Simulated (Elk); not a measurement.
Input and output of a self-consistent single point for ZnSe (F-43m, 2 atoms in the cell) (Elk).

Level of theory: PBE, all-electron FP-LAPW, Elk's shipped species files, default APW+lo basis (Elk).

The change in words: lattice scaled by 0.98. Reference geometry:
```
ZnSe
1.0
    0.00000     2.82027     2.82027
    2.82027     0.00000     2.82027
    2.82027     2.82027     0.00000
Zn Se
1 1
Direct
  0.00000   0.00000   0.00000
  0.75000   0.75000   0.75000
```

Reference input (self-consistent single point, DFT, PBE, all-electron FP-LAPW, Elk's shipped species files, default APW+lo basis): xctype = 20; swidth = 0.000734986 Ha; ngridk = 10 10 10; rmtscf = 0.9; maxscl = 100. This run's input differs from it in these lines:

```diff
@@ -16,5 +16,5 @@
 avec
-    0.0000000000    5.3295284489    5.3295284489
-    5.3295284489    0.0000000000    5.3295284489
-    5.3295284489    5.3295284489    0.0000000000
+    0.0000000000    5.2229384468    5.2229384468
+    5.2229384468    0.0000000000    5.2229384468
+    5.2229384468    5.2229384468    0.0000000000
```

Output (repeated stretches shortened):

```
│ Self-consistent loop started │
│ Loop number : 1 │
 total energy                :     -4229.45025621
│ Loop number : 2 │
 total energy                :     -4229.52089506
RMS change in Kohn-Sham potential (target) :   0.2040166175     (  0.1000000000E-05)
Absolute change in total energy (target)   :   0.7063884708E-01 (  0.1000000000E-03)
│ Loop number : 3 │
 total energy                :     -4229.42481224
RMS change in Kohn-Sham potential (target) :   0.2009689645     (  0.1000000000E-05)
Absolute change in total energy (target)   :   0.7842310048E-01 (  0.1000000000E-03)
│ Loop number : 4 │
   [... lines left out ...]
Absolute change in total energy (target)   :   0.1010915098E-02 (  0.1000000000E-03)
│ Loop number : 13 │
 total energy                :     -4226.53564532
RMS change in Kohn-Sham potential (target) :   0.1142533947E-05 (  0.1000000000E-05)
Absolute change in total energy (target)   :   0.2982600327E-03 (  0.1000000000E-03)
│ Loop number : 14 │
 total energy                :     -4226.53562719
RMS change in Kohn-Sham potential (target) :   0.1787804141E-06 (  0.1000000000E-05)
Absolute change in total energy (target)   :   0.9269769998E-04 (  0.1000000000E-03)
Convergence targets achieved

│ Loop number : 15 │

Energies :
 Fermi                       :     0.174362474172
 total energy                :     -4226.53562690

Density of states at Fermi energy :   0.1351362512E-06
 (states/Hartree/unit cell)

Estimated indirect band gap :   0.5677469801E-01
 from k-point      1 to k-point      1
Estimated direct band gap   :   0.5677469801E-01
 at k-point      1

Charges :
 core                        :    30.00000000
 valence                     :    34.00000000
 interstitial                :    3.634053569
 muffin-tins (core leakage)
  species :    1 (Zn)
   atom    1                 :    28.50734342     (  0.3436284407E-03)
  species :    2 (Se)
   atom    1                 :    31.85860301     (  0.2819817164E-03)
 total in muffin-tins        :    60.36594643
 total calculated charge     :    63.98415529
 total charge                :    64.00000000
 error                       :   0.1584471282E-01

│ Self-consistent loop stopped │
```

The run converged in 15 iterations. The count includes the last loop, which Elk runs after its targets are met. Against the reference run the free energy rises by 44.8 meV/atom and the gap on the mesh goes from 1.288 to 1.545 eV.

The starting cell comes from a database of computed structures (which also holds hypothetical and non-ambient phases and stackings), without a prior relaxation at this level. Its lattice was rescaled by a random factor within 2.5 % of one. For this run, on top of that: lattice scaled by 0.98. Values depend on the basis (sphere radii, cutoffs, local orbitals), which need not be converged.
